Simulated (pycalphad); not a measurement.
CALPHAD calculation (pycalphad, COST 507 light-alloy database (1999)), 1 atm. These are 1990s assessments: newer ones move some temperatures and phases. Phase fractions are per mole of atoms. Diffusion is slow at the low end, where real alloys seldom reach equilibrium.

Q: Give the equilibrium state of Ti-0.14Mo (at.%) at 257 °C.

A: hcp, fraction 0.999, with 0.05 Mo at.%; bcc, fraction 0.001, with 61.9 Mo at.%.
